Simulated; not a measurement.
## What SiPb (model cell, started as CsCl type) distorts into

Wanted: the energy along a soft mode of SiPb (model cell, started as CsCl type) and the structure at the end.

Method: DFT LDA, scalar-relativistic, plane waves, PAW.

The structure was built from a prototype and need not be the compound's stable phase.

### Step 1. The structure

It takes space group Pm-3m (No. 221, cubic). Conventional cell: a = 3.546 Å, b = 3.546 Å, c = 3.546 Å, α = 90.00°, β = 90.00°, γ = 90.00°. Pb has 8 Si at 3.07 Å nearest. Nearest to Si lie 8 Pb at 3.07 Å. Farther neighbours are not listed.

### Step 2. Phonons on a q mesh

The cell comes from relaxations at this level that are not shown. Stability and thermal properties need the whole zone. Linear response on a 4×4×4 q mesh gives force constants as far as a supercell of that size would.

Input file input.yaml:

```yaml
crystal:
  lattice:
    - [3.5460626795, 0.0, 0.0]
    - [0.0, 3.5460626795, 0.0]
    - [0.0, 0.0, 3.5460626795]
  atoms:
    - { symbol: Pb, position: [0.0, 0.0, 0.0] }
    - { symbol: Si, position: [0.5, 0.5, 0.5] }
kpoints:
  mp_grid: { grid: [12, 12, 12] }
hamiltonian:
  xc: lda
scf:
  occupations: { method: methfessel_paxton, width: 0.15 }
output:
  eigenvalues: true
phonons:
  method: dfpt
  qmesh: [4, 4, 4]
  temperatures: { t_max: 1000, t_step: 50 }
  qpath:
    path:
      - [[0.0, 0.0, 0.0], [0.0, 0.5, 0.0], [0.5, 0.5, 0.0], [0.0, 0.0, 0.0], [0.5, 0.5, 0.5], [0.0, 0.5, 0.0]]
      - [[0.5, 0.5, 0.5], [0.5, 0.5, 0.0]]
    npoints: 10
```

On the command line:

```bash
> dft run input.yaml --threads 4 --pin off --max-ram 7168MiB --backend cpu --events-out ev --progress --plain --runs-dir out
```

Numbers of over 12 decimals in the logs are rounded to 6 here.

The log of the run:

```text
Engine: dft, aarch64-unknown-linux-gnu
Pseudopotentials: kind: paw
Pseudopotential: Pb, paw, valence charge 14, recommended cutoff 420 eV (normal), Pb.paw
Pseudopotential: Si, paw, valence charge 4, recommended cutoff 420 eV (normal), Si.paw
Functional definition: SPW92
  exchange = slater_x
  correlation = pw_c
Crystal: 2 atoms, lattice volume = 44.590 Å³
Basis set: ecut = 420 eV, 895 PW (Γ), exchange–correlation on 48×48×48 points (8 copies of the dense FFT grid, shifted against one another)
Bands: 13, of which v1, the nominal top of the filled ones, is band 9 counted from 1 (8 counted from 0)
Symmetry: 48 space group operations
k-points: 84 of 1728
Non-local potential: Pb, projectors of the file, l = 0: 2, l = 1: 2, l = 2: 2, l = 3: 2
Non-local potential: Si, projectors of the file, l = 0: 2, l = 1: 2, l = 2: 2
PAW form: soft (Blöchl's): semilocal exchange-correlation on the pseudo side does not see the compensation charge
PAW frozen core: Pb, regenerated for the run's functional, and the local potential with it (the file was generated under x = pbe(κ = 0.804, μ = 0.219515), c = pbe(β = 0.066725))
PAW frozen core: Si, regenerated for the run's functional, and the local potential with it (the file was generated under x = pbe(κ = 0.804, μ = 0.219515), c = pbe(β = 0.066725))
PAW one-centre angular grid: Pb, 590 points (default); XC on 64 Gauss nodes
PAW one-centre angular grid: Si, 110 points (default); XC on 64 Gauss nodes
Initial density: superposition of atomic densities (neutral atoms: chi_scale 0, normalization atom), corrected by the library's trained network
Initial wavefunctions: pseudopotential atomic-orbital guess
Functional: x = slater, c = lda
SCF iter   1: F=—  HF=-12209.945016 eV  |F-HF|=—  |Δ(HF+E_count)|=         —  Δρ=4.82e-3  dr2=6.85e-3  ethr=1.77e-3  ⟨swp⟩=7.6  Hψ=15599  notcnv=0  defer=23
automatic band count: the SCF goes on with 17 bands, as 13 were too few: the levels above may hold too much charge
preconditioner: auto → none  [metal: Δε(μ)=0.070 eV  Ē_g=18.591 eV  σ=0.150 eV  W_gap=0.38  n_scr=6 (ndim 8)  ℏωp=23.6 eV  f_vac=0.000  D(μ)=0.96/eV (n_scr^D=6)  sad-step TF]
SCF iter   2: F=—  HF=-12209.943254 eV  |F-HF|=—  |Δ(HF+E_count)|=   1.76e-3  S|Δr|=    0.00e0  Δρ=2.69e-3  dr2=2.39e-3  ethr=3.80e-5  ⟨swp⟩=1.3  Hψ=2127  notcnv=0  defer=23
SCF iter   3: F=—  HF=-12209.942496 eV  |F-HF|=—  |Δ(HF+E_count)|=   7.58e-4  S|Δr|=    0.00e0  Δρ=3.84e-4  dr2=9.82e-5  ethr=1.33e-5  ⟨swp⟩=2.0  Hψ=1966  notcnv=0  defer=23
SCF iter   4: F=—  HF=-12209.942469 eV  |F-HF|=—  |Δ(HF+E_count)|=   2.68e-5  S|Δr|=    0.00e0  Δρ=1.27e-4  dr2=1.65e-5  ethr=5.46e-7  ⟨swp⟩=2.0  Hψ=1507  notcnv=0  defer=23
SCF iter   5: F=—  HF=-12209.942465 eV  |F-HF|=—  |Δ(HF+E_count)|=   3.90e-6  S|Δr|=    0.00e0  Δρ=6.42e-5  dr2=2.42e-6  ethr=9.15e-8  ⟨swp⟩=2.5  Hψ=2034  notcnv=0  defer=23
SCF iter   6: F=—  HF=-12209.942464 eV  |F-HF|=—  |Δ(HF+E_count)|=   1.01e-6  S|Δr|=    0.00e0  Δρ=3.31e-5  dr2=5.76e-7  ethr=1.34e-8  ⟨swp⟩=1.0  Hψ=1246  notcnv=0  defer=23
SCF iter   7: F=—  HF=-12209.942464 eV  |F-HF|=—  |Δ(HF+E_count)|=   5.25e-7  S|Δr|=    0.00e0  Δρ=4.98e-6  dr2=1.27e-8  ethr=3.20e-9  ⟨swp⟩=2.5  Hψ=1875  notcnv=0  defer=23
SCF iter   8: F=—  HF=-12209.942464 eV  |F-HF|=—  |Δ(HF+E_count)|=   5.98e-9  S|Δr|=    0.00e0  Δρ=2.60e-7  dr2=3.87e-11  ethr=7.05e-11  ⟨swp⟩=2.1  Hψ=1985  notcnv=0  defer=23
SCF iter   9: F=-12209.942464 eV  HF=-12209.942464 eV  |F-HF|=1.82e-12  |Δ(HF+E_count)|=  1.27e-11  S|Δr|=    0.00e0  Δρ=9.79e-9  dr2=6.17e-14  ethr=1.00e-12  ⟨swp⟩=10.3  Hψ=7698  notcnv=0
SCF 1 converged in 9 iterations: F = -12209.942464 eV  dr2 = 6.17e-14
  greatest PAW one-centre occupation: 0.979 electrons in one spin orbital (limit 2), on the Pb atom at site 0 (counted from 0), in its partial waves of l = 2
Initial density: read from a saved state, or passed on in memory by an earlier SCF of this step, an earlier step, the calling program or the single point that the run made first
iter 1 solved again at ethr=2.12e-7 eV; its pass at ethr=3.10e-3 eV (dr2=3.82e-5 eV) is discarded
SCF iter   1: F=—  HF=-12209.942465 eV  |F-HF|=—  |Δ(HF+E_count)|=         —  Δρ=3.46e-7  dr2=2.59e-11  ethr=2.12e-7  ⟨swp⟩=3.6  Hψ=10088  notcnv=0
eigensolver tolerance schedule: the retry pair's looser diagonalisation over-reported the residual by 1472416.46 of it (diagonalisation noise at an unbounded share of the residual, at the tolerance the schedule requests for it); recorded, not acted on — ethr = c·dr2/N_el stays at c = 1.0e-1
preconditioner: auto → none  [metal: Δε(μ)=0.064 eV  Ē_g=15.134 eV  σ=0.150 eV  W_gap=0.35  n_scr=6 (ndim 8)  ℏωp=23.6 eV  f_vac=0.000  D(μ)=0.95/eV (n_scr^D=6)]
SCF iter   2: F=—  HF=-12209.942464 eV  |F-HF|=—  |Δ(HF+E_count)|=   1.60e-6  S|Δr|=    0.00e0  Δρ=2.50e-7  dr2=1.56e-11  ethr=1.00e-12  ⟨swp⟩=3.3  Hψ=2423  notcnv=0
SCF iter   3: F=-12209.942464 eV  HF=-12209.942464 eV  |F-HF|=3.64e-12  |Δ(HF+E_count)|=  9.09e-12  S|Δr|=    0.00e0  Δρ=1.44e-7  dr2=4.65e-12  ethr=1.00e-12  ⟨swp⟩=3.7  Hψ=3619  notcnv=0
SCF 2 converged in 3 iterations: F = -12209.942464 eV  dr2 = 4.65e-12
phonons: the bands overlap, so this run is a metal and interpolates without the dipole-dipole term. If the crystal is really an insulator or semiconductor, its LO-TO splitting is missing
NSCF: frozen V_eff on 84 k-points
NSCF: frozen V_eff on 196 k-points
DFPT response loops at q = (0, 0, 0) (fractional): preconditioner auto → Kerker (q_TF=auto, 2.345 Å⁻¹) (partly filled bands, converged f_vac=0.000); β = 1.00, the filter's whole step (`scf.mixing.beta` (0.50) is not read by the response loops under this deck's `scf.mixing.preconditioner`; to damp them name `kerker` or `kerker_dos`, under which they read `scf.mixing.beta`, and type it under 1.00, their step now; both keys bind the ground state too); Broyden in place of MSR1
NSCF: frozen V_eff on 1176 k-points
DFPT response loops at q = (0, 0, 0.25) (fractional): mixed as the last ones told, above
NSCF: frozen V_eff on 686 k-points
DFPT response loops at q = (0, 0, -0.5) (fractional): mixed as the last ones told, above
NSCF: frozen V_eff on 2016 k-points
DFPT response loops at q = (0, 0.25, 0.25) (fractional): mixed as the last ones told, above
NSCF: frozen V_eff on 1176 k-points
DFPT response loops at q = (0, 0.25, -0.5) (fractional): mixed as the last ones told, above
NSCF: frozen V_eff on 686 k-points
DFPT response loops at q = (0, -0.5, -0.5) (fractional): mixed as the last ones told, above
NSCF: frozen V_eff on 1872 k-points
DFPT response loops at q = (0.25, 0.25, 0.25) (fractional): mixed as the last ones told, above
NSCF: frozen V_eff on 2016 k-points
DFPT response loops at q = (0.25, 0.25, -0.5) (fractional): mixed as the last ones told, above
NSCF: frozen V_eff on 1176 k-points
DFPT response loops at q = (0.25, -0.5, -0.5) (fractional): mixed as the last ones told, above
NSCF: frozen V_eff on 392 k-points
DFPT response loops at q = (-0.5, -0.5, -0.5) (fractional): mixed as the last ones told, above
SCF converged after 9 iterations
Stability not checked: this state was not tested for a lower state beside it, because cold or Methfessel-Paxton smearing, or corrected tetrahedra, fill the levels in a way that the test cannot read (fill_not_monotonic; see scf.lower_state_search)
Free energy (F): -12209.942464 eV
Harris-Foulkes:  -12209.942464 eV  (|F-HF|=1.82e-12)
Internal energy: -12209.944051 eV  (E = F + TS)
E sigma→0 (E₀):  -12209.942860 eV
Entropy (-TS):   0.001587 eV (0.793 meV/atom)
Fermi energy:    10.644104 eV
--- Per-component energies (eV) ---
  E_band       = -18.185118
  E_kinetic    = 329.279510
  E_local      = -1100.132684  (includes V_loc(G=0)·N_el)
  E_nonlocal   = 381.171846
  E_hartree    = 446.229674
  E_xc         = -274.178150
  E_vxc        = -180.891255  (∫ρ·V_xc dr)
  E_paw        = -10588.676948  (= ΣΔE_a)
  E_vpaw       = -340.071932  (= ΣTr[D̂ρ^β])
  E_aug_tail   = 0.000052  (compensation charges beyond the density's cutoff)
  E_ewald      = -1403.643969
  E_core_change = 0.006617  (= ΣΔE_core)
  E_smearing   = 0.001587  (= −TS)
  E_closure    = -0.000000  (closes the sum)
  Σ components = -12209.942464   (vs F -12209.942464, Δ=0.00e0)
--- Band table (eV; the first three rows and the last of 84) ---
  k-point 0: bands = [... 5 lower, -1.9803, 7.7691, 10.0589, 10.0589, 10.0589, 14.7231, 14.7231, 19.4898, ... 4 higher]
  k-point 1: bands = [... 5 lower, -1.8946, 7.2796, 10.1525, 10.1525, 10.1730, 14.7685, 15.2667, 19.0164, ... 4 higher]
  k-point 2: bands = [... 5 lower, -1.6369, 6.1738, 10.4302, 10.4302, 10.4371, 14.9016, 16.4622, 17.9937, ... 4 higher]
  k-point 83: bands = [... 5 lower, 4.3415, 5.2458, 8.9111, 8.9111, 8.9111, 9.1991, 9.1991, 9.1991, ... 4 higher]
--- Phonons (Γ-DFPT): 2 representative perturbations + reference (Σ response iterations 6) ---
  ASR residual: 5.486e-6 → 0.000e0 eV/Å²; symmetrization residual: 6.239e-6 eV/Å²
  ASR residual per site (eV/Å²): 5.49e-6 3.28e-7
  Γ frequencies (cm⁻¹): 0.00 0.00 0.00 127.04 127.04 127.04
--- Phonons (arbitrary-q DFPT): 10 irreducible q on the 4×4×4 mesh ---
  q = [0.0000, 0.0000, 0.0000] (star 1, of the zone-centre solve; hermiticity 8.50e-6, symmetrization 9.33e-12): -0.00 0.00 0.00 127.04 127.04 127.04
  q = [0.0000, 0.0000, 0.2500] (star 6, 4 solved perturbations in 1848 linear systems a pass and spin channel, the states on 588 of 1728 k-point pairs; hermiticity 1.23e-6, symmetrization 5.00e-12): 28.06 28.06 61.05 113.57 113.57 128.07
  q = [0.0000, 0.0000, -0.5000] (star 3, 4 solved perturbations in 1078 linear systems a pass and spin channel, the states on 343 of 1728 k-point pairs; hermiticity 1.34e-8, symmetrization 7.08e-9): 49.52 49.52 77.12 91.85 134.25 134.25
  q = [0.0000, 0.2500, 0.2500] (star 12, 4 solved perturbations in 3108 linear systems a pass and spin channel, the states on 1008 of 1728 k-point pairs; hermiticity 5.51e-6, symmetrization 1.50e-12): -16.47 33.74 50.52 109.70 113.28 126.27
  q = [0.0000, 0.2500, -0.5000] (star 12, 6 solved perturbations on 588 of 1728 k-point pairs; hermiticity 1.68e-6, symmetrization 7.73e-10): -26.44 37.32 45.29 99.07 109.91 124.79
  q = [0.0000, -0.5000, -0.5000] (star 3, 4 solved perturbations in 1078 linear systems a pass and spin channel, the states on 343 of 1728 k-point pairs; hermiticity 3.67e-6, symmetrization 1.52e-12): -49.04 -49.04 -3.54 37.79 106.75 106.75
  q = [0.2500, 0.2500, 0.2500] (star 8, 2 solved perturbations on 936 of 1728 k-point pairs; hermiticity 3.31e-6, symmetrization 2.54e-12): -28.44 44.37 44.37 112.67 112.67 122.17
  q = [0.2500, 0.2500, -0.5000] (star 12, 4 solved perturbations in 3108 linear systems a pass and spin channel, the states on 1008 of 1728 k-point pairs; hermiticity 1.43e-6, symmetrization 2.07e-8): -29.74 12.24 65.37 98.04 112.91 114.81
  q = [0.2500, -0.5000, -0.5000] (star 6, 4 solved perturbations in 1848 linear systems a pass and spin channel, the states on 588 of 1728 k-point pairs; hermiticity 1.54e-6, symmetrization 3.21e-9): 40.05 40.05 52.85 62.50 123.72 123.72
  q = [-0.5000, -0.5000, -0.5000] (star 1, 2 solved perturbations on 196 of 1728 k-point pairs; hermiticity 3.97e-10, symmetrization 1.99e-10): 87.64 87.64 87.64 170.66 170.66 170.66
  sum rule: each row above includes the acoustic sum rule's correction from the zone centre's row sums; it moved no ω² by more than (0.08 cm⁻¹)²
  mesh force constants: q→R imaginary residual 2.54e-18; ASR residual 5.486e-6 → 0.000e0 eV/Å²; symmetrization residual 3.553e-15 eV/Å²
  interpolated dispersion: 62 rows × 6 modes
  density of states and harmonic sums: on the 20×20×20 q-mesh, interpolated from the force constants of a 4×4×4 supercell (no non-analytic term)
  largest difference from the sums on the solved wave vectors: F 4.32e-2 eV, S 5.18e-5 and C_V 8.56e-6 eV/K
  zero-point energy: 0.026674 eV/cell   skipped modes (ω ≤ 0): 223, of them read as no rigid motion or as one in doubt: 220 (7.754e-1 modes/cell left out, lowest -49.04 cm⁻¹)   left out of the sums: 1.29e-1 of the cell's modes: C_V's classical limit lies that fraction below 3 k_B per atom; for a crystal, a wire or a layer, F and S can be off by more, and a phonons.interpolated_qmesh denser along its periods is the remedy for the sampling
```

The job ended after 3.4 min (4 threads of Arm Neoverse V1, shared host; peak memory 1.8 GiB; 13 min of CPU time).

Numbers from this step:

- volume per atom: 22.30 Å³
- gap on the k-mesh: 0 eV
- sum-rule residual before enforcement: 5.49e-6 eV/Å²
- lowest frequency on the path: -49.04 cm⁻¹
- point group: m-3m
- highest frequency on the path or at a solved wavevector: 170.7 cm⁻¹
- highest optical mode at the zone centre (no LO-TO term): 127.0 cm⁻¹
- lowest optical zone-centre mode: 127.0 cm⁻¹
- lowest mode on the q mesh (acoustic modes at Γ apart): -49.04 cm⁻¹

Frequencies (cm⁻¹) solved at each irreducible wavevector; negative means imaginary. Frequencies by wavevector, by row:

| q in reciprocal lattice units | star | mode 1 | mode 2 | mode 3 | mode 4 | mode 5 | mode 6 |
| --- | --- | --- | --- | --- | --- | --- | --- |
| 0 0 0 | 1 | 0 | 0 | 0 | 127 | 127 | 127 |
| 0 0 0.25 | 6 | 28.1 | 28.1 | 61 | 113.6 | 113.6 | 128.1 |
| 0 0 -0.5 | 3 | 49.5 | 49.5 | 77.1 | 91.8 | 134.2 | 134.2 |
| 0 0.25 0.25 | 12 | -16.5 | 33.7 | 50.5 | 109.7 | 113.3 | 126.3 |
| 0 0.25 -0.5 | 12 | -26.4 | 37.3 | 45.3 | 99.1 | 109.9 | 124.8 |
| 0 -0.5 -0.5 | 3 | -49 | -49 | -3.5 | 37.8 | 106.8 | 106.8 |
| 0.25 0.25 0.25 | 8 | -28.4 | 44.4 | 44.4 | 112.7 | 112.7 | 122.2 |
| 0.25 0.25 -0.5 | 12 | -29.7 | 12.2 | 65.4 | 98 | 112.9 | 114.8 |
| 0.25 -0.5 -0.5 | 6 | 40 | 40 | 52.9 | 62.5 | 123.7 | 123.7 |
| -0.5 -0.5 -0.5 | 1 | 87.6 | 87.6 | 87.6 | 170.7 | 170.7 | 170.7 |

Interpolated from a 4×4×4 q mesh. The phonon branches at the labelled points (cm⁻¹):

| point | branch 1 | branch 2 | branch 3 | branch 4 | branch 5 | branch 6 |
| --- | --- | --- | --- | --- | --- | --- |
| Γ | 0 | 0 | 0 | 127 | 127 | 127 |
| halfway | 28 | 28 | 61 | 114 | 114 | 128 |
| X | 50 | 50 | 77 | 92 | 134 | 134 |
| halfway | -26 | 37 | 45 | 99 | 110 | 125 |
| M | -49 | -49 | -4 | 38 | 107 | 107 |
| halfway | -16 | 34 | 50 | 110 | 113 | 126 |
| Γ | 0 | 0 | 0 | 127 | 127 | 127 |
| halfway | -28 | 44 | 44 | 113 | 113 | 122 |
| R | 88 | 88 | 88 | 171 | 171 | 171 |
| halfway | -30 | 12 | 65 | 98 | 113 | 115 |
| X | 50 | 50 | 77 | 92 | 134 | 134 |
| jump to R | 88 | 88 | 88 | 171 | 171 | 171 |
| halfway | 40 | 40 | 53 | 62 | 124 | 124 |
| M | -49 | -49 | -4 | 38 | 107 | 107 |

The phonon branches as a text plot (rows in cm⁻¹):

```
    166 |                                     ***         *
    157 |                                    *
    148 |                                        *         *
    139 |       *                           *    *       *  *
    130 |****  * ***         *******        *     *   ***  *
    120 | ** **   * *     ***  *** *********       * * *     *
    111 |   * *    *************        ****      *****       ***
    102 |         *        **                      *** *
     93 |      ***                                      **  *
     84 |           *     *                  *****        *
     75 |     ****   *                      *    **     ** *
     65 |   **    *      *                 *       *** *    **
     56 |          *  *       **         ** *     *   **    **
     47 |      ****     *    *      *** *         *     **
     38 |  * **    *   *   ***  *                       *    *
     29 | * *       **    *   *    *   *           * *        * *
     20 |*        *   *  *     * *                     *       *
     11 |  *            * *     *    **             *          **
      1 |**                      **
     -8 |          *   *       **  **                 *
    -17 |            *     ****                    * *        *
    -26 |                 *             *  *        *
    -35 |           * *  *                                    *
    -44 |            ****                **                    **
         Γ      X      M          Γ            R        X|R     M
```

Symmetry leaves 10 wavevectors to solve. The lowest mode among them, the acoustic zeros apart, lies at q = (0, -0.5, -0.5) and is imaginary, 49.0i cm⁻¹, so the energy falls along it.

### Step 3. The mode frozen in, largest atomic shift 0 Å

The mode followed lies at q = (0, -0.5, -0.5) with frequency 49.0i cm⁻¹ and is 2-fold degenerate, the softest among the wavevectors solved. At small amplitude the distorted cell has space group no. 51 by a symmetry search on the positions. The undistorted cell that holds it gives the zero of energy on the same k mesh.

System of this step: SiPb (model cell, started as CsCl type). The structure is cubic, space group Pm-3m (No. 221). The conventional cell has a = 3.546 Å, b = 3.546 Å, c = 3.546 Å, α = 90.00°, β = 90.00°, γ = 90.00°. Nearest to Pb lie 8 Si at 3.07 Å. Nearest to Si lie 8 Pb at 3.07 Å. Farther neighbours are not listed.

Input file input.yaml:

```yaml
crystal:
  lattice:
    - [-3.5460626795, 0.0, 0.0]
    - [0.0, -3.5460626795, -3.5460626795]
    - [0.0, -3.5460626795, 3.5460626795]
  atoms:
    - { symbol: Pb, position: [1.0, 0.5, 0.5] }
    - { symbol: Pb, position: [1.0, 1.0, 1.0] }
    - { symbol: Si, position: [0.5, 0.0, 0.5] }
    - { symbol: Si, position: [0.5, 0.5, 0.0] }
kpoints:
  mp_grid: { grid: [10, 8, 8] }
hamiltonian:
  xc: lda
scf:
  occupations: { method: methfessel_paxton, width: 0.15 }
output:
  forces: true
  stress: true
  eigenvalues: true
```

The log of the run:

```text
[...]
Crystal: 4 atoms, lattice volume = 89.180 Å³
Basis set: ecut = 420 eV, 1767 PW (Γ)
Bands: 22, of which v1, the nominal top of the filled ones, is band 18 counted from 1 (17 counted from 0)
Symmetry: 32 space group operations
[...]
k-points: 90 of 640
[...]
k-point 0: bands = [... 14 lower, 5.7054, 7.7731, 10.0605, 10.0611, 10.0611, 13.2839, 14.7225, 14.7245, ... 4 higher]
  k-point 1: bands = [... 14 lower, 6.6327, 7.2867, 9.7139, 10.1656, 10.5718, 13.2253, 14.9268, 15.1920, ... 4 higher]
  k-point 2: bands = [... 14 lower, 6.4133, 8.2813, 8.9440, 10.4755, 11.4872, 12.9344, 15.1271, 15.5322, ... 4 higher]
  k-point 89: bands = [... 14 lower, 5.7044, 5.7044, 5.7047, 5.7047, 13.2852, 13.2852, 16.2989, 16.2989, ... 4 higher]
[key lines of the parts left out:]
SCF converged after 7 iterations
Free energy (F): -24419.858818 eV
Fermi energy:    10.529560 eV
P = ⅓ Tr σ = 0.4644 GPa (4.644 kbar)
```

Wall time 3.5 s (4 threads); peak memory 0.46 GiB.

This step gave:

- pressure: 0.4644 GPa
- energy from the undistorted cell: 0 meV/atom

The run ends at a pressure of 0.46 GPa.

### Step 4. The mode frozen in, largest atomic shift 0.32 Å

The atoms are moved along the unstable eigenvector, the largest shift by 0.32 Å, with the cell fixed.

input.yaml, the sections that differ from step 3:

```yaml
crystal:
  lattice:
    - [-3.5460626795, 0.0, 0.0]
    - [0.0, -3.5460626795, -3.5460626795]
    - [0.0, -3.5460626795, 3.5460626795]
  atoms:
    - { symbol: Pb, position: [1.0, 0.5213234656, 0.5] }
    - { symbol: Pb, position: [1.0, 0.9786765344, 1.0] }
    - { symbol: Si, position: [0.5, 0.0638099747, 0.5] }
    - { symbol: Si, position: [0.5, 0.4361900253, 0.0] }
# kpoints, hamiltonian, scf, output: as in step 3
```

The log of the run:

```text
[...]
Crystal: 4 atoms, lattice volume = 89.180 Å³
Basis set: ecut = 420 eV, 1767 PW (Γ)
Bands: 22, of which v1, the nominal top of the filled ones, is band 18 counted from 1 (17 counted from 0)
Symmetry: 8 space group operations
[...]
k-points: 150 of 640
[...]
k-point 0: bands = [... 14 lower, 5.6210, 8.1492, 9.9839, 10.0849, 10.3591, 13.4386, 13.8844, 14.3191, ... 4 higher]
  k-point 1: bands = [... 14 lower, 6.5638, 7.6708, 9.6799, 10.0868, 10.8701, 13.3316, 14.3120, 14.5297, ... 4 higher]
  k-point 2: bands = [... 14 lower, 6.8920, 8.1975, 8.8390, 10.3907, 11.7557, 12.9257, 14.7663, 15.1736, ... 4 higher]
  k-point 149: bands = [... 14 lower, 5.7584, 5.7584, 6.0298, 6.0298, 13.5586, 13.5586, 15.7635, 15.7635, ... 4 higher]
[key lines of the parts left out:]
SCF converged after 7 iterations
Free energy (F): -24419.888243 eV
Fermi energy:    10.506991 eV
P = ⅓ Tr σ = 1.1285 GPa (11.285 kbar)
```

It took 6.1 s on 4 threads; peak memory 0.55 GiB.

Numbers from this step:

```yaml
pressure: 1.129 GPa
energy_from_the_undistorted_cell: -7.31 meV/atom
```

The energy, extrapolated to zero smearing, is -7.31 meV/atom against the undistorted cell.

The run ends at a pressure of 1.13 GPa, with forces up to 0.27 eV/Å.

(Continued in part 2 of 3.)

[Logs are printed without paths, hosts, clocks, repeated set-up lines and the standing remarks that a program may print on its own settings, such as how far it seeks lower states.]

[Hosts, paths, dates, database ids (printed as entryN), source tags and the programs' standing remarks are cut or masked in the printed files.]
